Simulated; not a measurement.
DFT, PBE, plane waves, the program's default PAW files: PbS (from the phase in space group 62, mp-21276) (S4Pb4), 8 atoms. Basis and mesh were picked for this test and aren't claimed converged.

```yaml
cell: 8.43, 4.23, 5.98 Å; 90, 90, 90°
task: single point
k mesh: 4×6×4
hamiltonian.xc: pbe
kind_of_files: paw
scf.occupations.method: fermi_dirac
scf.occupations.width: 0.05 eV
output.forces: true
binding of workers (--pin): off
k-point pools (--kpoint-pools): 1
memory maximum (--max-ram): 8GiB
accuracy: medium (default)
basis.precision: auto (default)
basis.xc_grid: 2 (default)
scf.mixing.algorithm: auto (default)
scf.mixing.preconditioner: auto (default)
scf.convergence.dr2_threshold: 2.13435e-07 (default)
scf.lower_state_search: light (default)
k-points after symmetry: 36
bands_at_the_start: 48
electrons: 80
plane waves at Γ: 4169
cutoff (eV): 420
FFT grid: 60×30×40
symmetry_operations: 8
```

One run each.

All on 4 threads. Base settings, kept where nothing else is said: scf.eigensolver.kind = auto (default), scf.eigensolver.mixed_precision = false (default), scf.eigensolver.cushion = auto (default), scf.eigensolver.full_accuracy = false (default), scf.algorithm = auto (default) (scf.eigensolver.max_subspace_factor, scf.eigensolver.real_solve not set). The settings tried:
- scf.eigensolver.kind = davidson
- scf.eigensolver.kind = davidson, scf.eigensolver.mixed_precision = true
- scf.eigensolver.kind = davidson, scf.eigensolver.max_subspace_factor = 2
- scf.eigensolver.real_solve = false
- scf.eigensolver.full_accuracy = true
- scf.eigensolver.kind = davidson, scf.eigensolver.cushion = true
- scf.eigensolver.kind = davidson, scf.eigensolver.max_subspace_factor = 6
- the base settings
- scf.algorithm = density_mixing
- scf.algorithm = direct_min
- scf.eigensolver.mixed_precision = true

Question: Name the extremes by applications of H to a band: fewest, most, and any that don't converge.

Answer: Fewest applications of H to a band, with those close behind: the base settings (24797); scf.algorithm = density_mixing (24797); scf.eigensolver.real_solve = false (24845). Most among those that reach the base run's result: scf.algorithm = direct_min (71730). All converged.

| setting | applications of H to a band | SCF iterations (all cycles of the run, searches included) | end |
|---|---|---|---|
| the base settings | 24797 | 6 | converged |
| scf.algorithm = density_mixing | 24797 | 6 | converged |
| scf.eigensolver.real_solve = false | 24845 | 6 | converged |
| scf.eigensolver.kind = davidson, scf.eigensolver.mixed_precision = true | 37197 | 7 | converged |
| scf.eigensolver.mixed_precision = true | 37197 | 7 | converged |
| scf.eigensolver.kind = davidson, scf.eigensolver.max_subspace_factor = 6 | 37989 | 6 | converged |
| scf.eigensolver.kind = davidson, scf.eigensolver.cushion = true | 39387 | 6 | converged |
| scf.eigensolver.kind = davidson | 40989 | 7 | converged |
| scf.eigensolver.full_accuracy = true | 55374 | 6 | converged |
| scf.eigensolver.kind = davidson, scf.eigensolver.max_subspace_factor = 2 | 57469 | 9 | converged |
| scf.algorithm = direct_min | 71730 | 5 | converged |

An iteration's cost differs between solvers, so these counts don't give the time.

Keys are those of the program.
